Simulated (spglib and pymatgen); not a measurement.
```yaml
crystal:
  lattice:
    - [7.66272, -3.16113, 0.00000]
    - [7.66272, 3.16113, 0.00000]
    - [-6.68065, 0.00000, 11.48921]
  atoms:
    - { symbol: Cu, position: [0.87840, 0.87840, 0.90620] }
    - { symbol: Cu, position: [0.12160, 0.12160, 0.09380] }
    - { symbol: Cu, position: [0.28910, 0.28910, 0.73470] }
    - { symbol: Cu, position: [0.71090, 0.71090, 0.26530] }
    - { symbol: Cu, position: [0.38450, 0.38450, 0.21520] }
    - { symbol: Cu, position: [0.61550, 0.61550, 0.78480] }
    - { symbol: Cu, position: [0.50000, 0.50000, 0.50000] }
    - { symbol: Cu, position: [0.50000, 0.00000, 0.00000] }
    - { symbol: Cu, position: [0.00000, 0.50000, 0.00000] }
    - { symbol: Se, position: [0.96060, 0.96060, 0.19480] }
    - { symbol: Se, position: [0.03940, 0.03940, 0.80520] }
    - { symbol: Se, position: [0.25410, 0.25410, 0.36220] }
    - { symbol: Se, position: [0.74590, 0.74590, 0.63780] }
    - { symbol: Cl, position: [0.36710, 0.36710, 0.92960] }
    - { symbol: Cl, position: [0.63290, 0.63290, 0.07040] }
    - { symbol: Cl, position: [0.44870, 0.44870, 0.63880] }
    - { symbol: Cl, position: [0.55130, 0.55130, 0.36120] }
    - { symbol: Cl, position: [0.16400, 0.16400, 0.55300] }
    - { symbol: Cl, position: [0.83600, 0.83600, 0.44700] }
    - { symbol: O, position: [0.75860, 0.75860, 0.92090] }
    - { symbol: O, position: [0.24140, 0.24140, 0.07910] }
    - { symbol: O, position: [0.91940, 0.33240, 0.84580] }
    - { symbol: O, position: [0.08060, 0.66760, 0.15420] }
    - { symbol: O, position: [0.66760, 0.08060, 0.15420] }
    - { symbol: O, position: [0.33240, 0.91940, 0.84580] }
    - { symbol: O, position: [0.36850, 0.36850, 0.36440] }
    - { symbol: O, position: [0.63150, 0.63150, 0.63560] }
    - { symbol: O, position: [0.98420, 0.98420, 0.07920] }
    - { symbol: O, position: [0.01580, 0.01580, 0.92080] }
    - { symbol: O, position: [0.38090, 0.99510, 0.25400] }
    - { symbol: O, position: [0.61910, 0.00490, 0.74600] }
    - { symbol: O, position: [0.00490, 0.61910, 0.74600] }
    - { symbol: O, position: [0.99510, 0.38090, 0.25400] }
```

### Question
What is the symmetry of this crystal? Give space group, standard cell and sites.

### Answer
Monoclinic, point group 2/m, Pearson symbol mS66; the primitive cell holds 33 atoms. Sites, in one of the equivalent choices of origin:

Space group C2/m (No. 12); a = 15.325 Å, b = 6.322 Å, c = 13.290 Å, α = γ = 90.00°, β = 120.18°

| atom | site | symmetry | x | y | z |
|---|---|---|---|---|---|
| Cu | 4i | m | 0.1216 | 0.0000 | 0.0938 |
| Cu | 4i | m | 0.2109 | 0.5000 | 0.2653 |
| Cu | 4i | m | 0.3845 | 0.0000 | 0.2152 |
| Cu | 2d | 2/m | 0.0000 | 0.5000 | 0.5000 |
| Cu | 4e | -1 | 0.2500 | 0.2500 | 0.0000 |
| Se | 4i | m | 0.0394 | 0.0000 | 0.8052 |
| Se | 4i | m | 0.2541 | 0.0000 | 0.3622 |
| Cl | 4i | m | 0.1329 | 0.5000 | 0.0704 |
| Cl | 4i | m | 0.0513 | 0.5000 | 0.3612 |
| Cl | 4i | m | 0.1640 | 0.0000 | 0.5530 |
| O | 4i | m | 0.2414 | 0.0000 | 0.0791 |
| O | 8j | 1 | 0.3741 | 0.2935 | 0.1542 |
| O | 4i | m | 0.3685 | 0.0000 | 0.3644 |
| O | 4i | m | 0.0158 | 0.0000 | 0.9208 |
| O | 8j | 1 | 0.1880 | 0.1929 | 0.2540 |

The structure is the DFT-relaxed one (GGA, GGA+U or r2SCAN) of Materials Project entry mp-558647. (spglib and pymatgen; tolerance 0.01 Å.)
